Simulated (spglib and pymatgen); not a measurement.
HoAgTe$_{2}$: a form to analyse

A powder of HoAgTe2 is tetragonal.

Simulated powder pattern, Mo Kα, λ = 0.71073 Å (kinematic, ideal powder, no thermal factors, no anomalous dispersion; the 18 strongest lines at most, above 1 %, up to 2θ = 45°):

| 2θ (°) | I/Imax (%) |
|---|---|
| 10.48 | 18 |
| 11.95 | 100 |
| 12.80 | 28 |
| 14.44 | 49 |
| 15.54 | 92 |
| 16.21 | 86 |
| 19.34 | 66 |
| 19.41 | 44 |
| 20.18 | 22 |
| 23.00 | 22 |
| 25.39 | 21 |
| 27.27 | 19 |
| 27.80 | 16 |
| 30.23 | 16 |
| 30.27 | 22 |
| 32.35 | 21 |
| 32.42 | 30 |
| 34.52 | 19 |

Task: Assign Miller indices and find the cell.

Result: Centring P, a = 7.129 Å, b = 7.129 Å, c = 4.642 Å, α = 90.00°, β = 90.00°, γ = 90.00°. Lines: 10.48° (101), 11.95° (111), 12.80° (210), 14.44° (201), 15.54° (211), 16.21° (220), 19.34° (301), 19.41° (112), 20.18° (311), 23.00° (400), 25.39° (312), 27.27° (421), 27.80° (113), 30.23° (431)+(501), 30.27° (332), 32.35° (313), 32.42° (521), 34.52° (512). The structure behind the pattern has space group P-42₁m (No. 113); the lines alone need not fix it.

Structure: Materials Project mp-12904, relaxed with DFT. (spglib and pymatgen; tolerance 0.01 Å.)
